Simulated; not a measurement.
Band structure of LaPd (P1, 4 atoms in the cell).

```xyz
4
Lattice="1.9930 -5.5171 0.0000 1.9930 5.5171 0.0000 0.0000 0.0000 4.6583" Properties=species:S:1:pos:R:3 pbc="T T T"
La     1.9582    -4.0224     3.5105
La     1.9922     4.0027     1.1365
Pd     2.0221    -0.9961     3.4830
Pd     1.9993     1.0158     1.1867
```

Computed with PBEsol, PAW files made with PBE (plane waves).

Settings: kpoints.mp_grid.grid = 5 5 4; hamiltonian.xc = pbesol; hamiltonian.pseudopotentials = {kind: paw} (an earlier, softer set of the program's PAW files); scf.occupations.method = gaussian; scf.occupations.width = 0.05 eV; kpoints.band_path.npoints = 8.

The starting cell comes from a database of computed structures (which also holds hypothetical and non-ambient phases and stackings), without a prior relaxation at this level. Its atoms were displaced at random from the sites of space group no. 63. Spin polarisation is off.

Levels in eV from the Fermi level, bands 25 to 32:
```csv
point,25,26,27,28,29,30,31,32
Γ,-2.74,-2.65,-2.34,-1.94,0.78,1.18,1.28,1.55
X,-2.52,-2.49,-2.12,-0.89,-0.86,-0.59,0.04,0.88
S,-2.55,-2.47,-1.95,-1.64,-0.71,-0.47,0.42,0.46
R,-2.47,-2.46,-1.83,-1.81,0.70,0.74,0.79,0.82
A,-2.55,-2.55,-1.73,-1.69,0.10,0.12,1.06,1.07
Z,-2.71,-2.71,-1.97,-1.95,0.00,0.04,0.92,0.96
Y,-2.73,-2.53,-2.40,-2.14,0.28,0.78,0.92,1.42
X1,-2.52,-2.49,-2.12,-0.89,-0.86,-0.59,0.04,0.88
A1,-2.55,-2.55,-1.73,-1.69,0.10,0.12,1.06,1.07
T,-2.71,-2.69,-2.29,-2.25,-0.42,-0.34,1.35,1.38
```

Bands cross the Fermi level along this path, so the cell is metallic at this level.

Keys are those of the program.
